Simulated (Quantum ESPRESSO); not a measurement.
# Dipole at the next field: 2H-TaOS, 1 layer

Method. Quantum ESPRESSO 7.5, PBE, PseudoDojo norm-conserving; sawtooth field along the normal with dipole correction, ions clamped, threshold 1e-9 Ry; cell area 8.601 Å².

| field (V/Å) | dipole (e Å a cell) |
| --- | --- |
| 0 | −0.00818 |
| 0.1 | 0.01195 |
| 0.2 | 0.03206 |

**Question.** What is the dipole at 0.4 V/Å, and what electrostatic thickness 4πα/A follows from the rows?

By hand: The slope is (0.03206 − (−0.00818))/0.2 = 0.2012 e Å²/V, so 4πα/A = 180.95 × 0.2012/8.601 = 4.23 Å. Linear response gives p = −0.00818 + 0.2012 × (0.4) = 0.07230 e Å; a parabola through the three rows gives 0.07222.

**The withheld run.** p = 0.07245 e Å. The line misses by 0.2 % of the induced dipole and the parabola by 0.3 %. The response is linear over this range.

**Limits.** Electrons alone respond; local and semilocal functionals tend to overscreen.

Measured cost of this study's runs, whether or not they are used above (Quantum ESPRESSO's pw.x, SCF, PBE, TaSO, 3 atoms, k-mesh 12×12×1, cutoff 72 Ry): 4 runs, 59 to 80 s each, on 4 MPI ranks of Arm Neoverse V2, shared host.
